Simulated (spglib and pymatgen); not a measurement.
An unreduced description of a crystal follows.

```cif
data_Cr4O16Tl8
_chemical_formula_sum 'Cr4 O16 Tl8'
_space_group_name_H-M_alt 'P 1'
_space_group_IT_number 1
_cell_length_a 7.93680
_cell_length_b 13.41326
_cell_length_c 14.62887
_cell_angle_alpha 74.047
_cell_angle_beta 122.857
_cell_angle_gamma 53.721
loop_
_space_group_symop_operation_xyz
  'x, y, z'
loop_
_atom_site_label
_atom_site_type_symbol
_atom_site_fract_x
_atom_site_fract_y
_atom_site_fract_z
_atom_site_occupancy
Cr1 Cr 0.97907 0.88359 0.89812 1
Cr2 Cr 0.40511 0.88359 0.39812 1
Cr3 Cr 0.82713 0.53553 0.89812 1
Cr4 Cr 0.25317 0.53553 0.39812 1
O1 O 0.21713 0.83403 0.66415 1
O2 O 0.02132 0.54838 0.89812 1
O3 O 0.77662 0.03195 0.89812 1
O4 O 0.92140 0.38717 0.89812 1
O5 O 0.21092 0.87074 0.39812 1
O6 O 0.79823 0.83403 0.16415 1
O7 O 0.31084 0.03195 0.39812 1
O8 O 0.15301 0.36609 0.13209 1
O9 O 0.19896 0.87074 0.89812 1
O10 O 0.01511 0.58509 0.63209 1
O11 O 0.49813 0.05303 0.66415 1
O12 O 0.43401 0.58509 0.13209 1
O13 O 0.07923 0.05303 0.16415 1
O14 O 0.45562 0.38717 0.39812 1
O15 O 0.73411 0.36609 0.63209 1
O16 O 0.03328 0.54838 0.39812 1
Tl1 Tl 0.33730 0.24538 0.89812 1
Tl2 Tl 0.71641 0.53651 0.39812 1
Tl3 Tl 0.90894 0.17374 0.89812 1
Tl4 Tl 0.36193 0.53651 0.89812 1
Tl5 Tl 0.87031 0.88261 0.39812 1
Tl6 Tl 0.89494 0.17374 0.39812 1
Tl7 Tl 0.51583 0.88261 0.89812 1
Tl8 Tl 0.32330 0.24538 0.39812 1
```

What is the symmetry of this crystal? Give space group, standard cell and sites.

Orthorhombic, point group mmm, Pearson symbol oP28; the primitive cell holds 28 atoms. Sites, in one of the equivalent choices of origin:

Space group Pnma (No. 62); a = 7.9368 Å, b = 5.8385 Å, c = 10.8131 Å, α = β = γ = 90.00°

```json
[
 {"atom": "Cr", "site": "4c", "symmetry": ".m.", "x": "0.2870", "y": "0.2500", "z": "0.4240"},
 {"atom": "Tl", "site": "4c", "symmetry": ".m.", "x": "0.0070", "y": "0.2500", "z": "0.7858"},
 {"atom": "Tl", "site": "4c", "symmetry": ".m.", "x": "0.3228", "y": "0.2500", "z": "0.0770"},
 {"atom": "O", "site": "8d", "symmetry": "1", "x": "0.2095", "y": "0.0160", "z": "0.3595"},
 {"atom": "O", "site": "4c", "symmetry": ".m.", "x": "0.2329", "y": "0.2500", "z": "0.5724"},
 {"atom": "O", "site": "4c", "symmetry": ".m.", "x": "0.4940", "y": "0.2500", "z": "0.4112"}
]
```

The structure is the DFT-relaxed one (GGA, GGA+U or r2SCAN) of Materials Project entry mp-16892. Worked out with spglib and pymatgen to 0.01 Å.
